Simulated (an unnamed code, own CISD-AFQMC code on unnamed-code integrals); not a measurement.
H2AlO, SMILES `[OH][AlH-]` (lower singlet; H–O–Al–H torsion 0°) (charge -1, multiplicity 1). This singlet lies 1.06 eV below the relaxed triplet at the level composite: frozen-core CCSD(T) with HF/aug-cc-pVQZ and the correlation energy extrapolated as X^-3 from aug-cc-pVTZ and aug-cc-pVQZ, plus phaseless AFQMC minus CCSD(T) in aug-cc-pVDZ // B3LYP-D3(BJ)/def2-TZVPD (unnamed code).

Cartesian coordinates (Å):
```xyz
4

O     -1.0249     0.3420     0.0415
Al     0.6803     0.9196    -0.0190
H     -1.0916    -0.6174     0.0335
H      1.4362    -0.6442    -0.0560
```
Charge -1, spin multiplicity 1.

Frozen-core energies in aug-cc-pVDZ from the unnamed code at a geometry from B3LYP-D3(BJ)/def2-TZVPD; the HF reference has <S^2> = 0.00 (restricted, and unstable towards unrestricted orbitals) and the T1 diagnostic is 0.019.

| level | energy (Ha) |
|---|---|
| HF | -317.97428 |
| MP2 | -318.26203 |
| CCSD | -318.28333 |

Estimate the energies of CCSD(T), CCSDT, phaseless AFQMC, CISD trial (own CISD-AFQMC code on the unnamed code integrals; ±0.28 mHa) and CCSDT(Q), and give each level's difference from CCSDT(Q).


```json
[
 {"level": "MP2", "energy (Ha)": "-318.26203", "difference from CCSDT(Q) (mHa)": "32.18"},
 {"level": "CCSD", "energy (Ha)": "-318.28333", "difference from CCSDT(Q) (mHa)": "10.88"},
 {"level": "CCSD(T)", "energy (Ha)": "-318.29267", "difference from CCSDT(Q) (mHa)": "1.54"},
 {"level": "CCSDT", "energy (Ha)": "-318.29339", "difference from CCSDT(Q) (mHa)": "0.83"},
 {"level": "phaseless AFQMC, CISD trial (own CISD-AFQMC code on the unnamed code integrals; ±0.28 mHa)", "energy (Ha)": "-318.29302", "difference from CCSDT(Q) (mHa)": "1.19"},
 {"level": "CCSDT(Q)", "energy (Ha)": "-318.29421", "difference from CCSDT(Q) (mHa)": "0.00"}
]
```
